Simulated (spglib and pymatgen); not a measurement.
```cif
data_FeSi2
_chemical_formula_sum 'Fe1 Si2'
_space_group_name_H-M_alt 'P4/mmm'
_space_group_IT_number 123
_space_group_name_Hall '-P 4 2'
_cell_length_a 2.67941
_cell_length_b 2.67941
_cell_length_c 5.10487
_cell_angle_alpha 90.000
_cell_angle_beta 90.000
_cell_angle_gamma 90.000
loop_
_atom_site_label
_atom_site_type_symbol
_atom_site_symmetry_multiplicity
_atom_site_Wyckoff_symbol
_atom_site_fract_x
_atom_site_fract_y
_atom_site_fract_z
_atom_site_occupancy
Fe1 Fe 1 a 0.00000 0.00000 0.00000 1
Si1 Si 2 h 0.50000 0.50000 0.27140 1
```

Q: How many optical modes are there at Γ, of which symmetry, and which show in IR and Raman spectra?

A: Point group 4/mmm, 3 atoms in the primitive cell, 9 modes. Γ = A1g + Eg + 2A2u + 2Eu. Acoustic: A2u + Eu. IR active: A2u + Eu. Raman active: A1g + Eg. Silent: none. (Labels as in phonopy's character tables, standard setting.)

Coordinates from mp-20738 of the Materials Project (computed, not measured). Analysis: spglib and pymatgen, 0.01 Å.
